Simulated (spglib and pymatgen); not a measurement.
Cu₉Sb(AsS₆)₂: tetragonal, a = 5.3458 Å, b = 5.3458 Å, c = 32.0472 Å, α = 90.00°, β = 90.00°, γ = 90.00°.

**Question.** Compute d for (1 1 -2) and (1 3 -1) and their interplanar angle.

**Answer.** d(1 1 -2) = 3.679 Å, d(1 3 -1) = 1.688 Å, angle between normals 28.2°; both lie in the zone [5 -1 2].

**Question.** Give the spacings of the planes (031) and (2 -2 1) and the angle between them.

**Answer.** d(031) = 1.779 Å, d(2 -2 1) = 1.887 Å, angle between normals 134.5°; both lie in the zone [5 2 -6].

**Question.** Compute d for (3 0 -1) and (121) and their interplanar angle.

**Answer.** d(3 0 -1) = 1.779 Å, d(121) = 2.384 Å, angle between normals 63.8°; both lie in the zone [1 -2 3].

The structure is the DFT-relaxed one (GGA, GGA+U or r2SCAN) of Materials Project entry mp-1225890. (spglib and pymatgen; tolerance 0.01 Å.)
